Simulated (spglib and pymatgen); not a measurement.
Space group I4/mmm (No. 139); a = b = 4.3674 Å, c = 15.7907 Å, α = β = γ = 90.00°

```tsv
atom	site	symmetry	x	y	z
Ho	4e	4mm	0.0000	0.0000	0.3331
Mg	4c	mmm.	0.0000	0.5000	0.0000
Sn	4e	4mm	0.0000	0.0000	0.1365
```

What layers does a cut along (110) meet, and what is the surface unit cell?

Surface mesh 6.176 Å × 8.478 Å, angle 111.4°, area 48.77 Å². The stacking repeats (up to a lateral shift) every 3.088 Å. Layers (atoms within 0.1 Å grouped), per mesh:

```
layer  height (Å)    atoms  gap to next (Å)
-----  ----------  -------  ---------------
1            0.00      Mg2             1.54
2            1.54  Ho2 Sn2             1.54
```

Coordinates from mp-977388 of the Materials Project (computed, not measured). By spglib and pymatgen, symprec 0.01 Å.
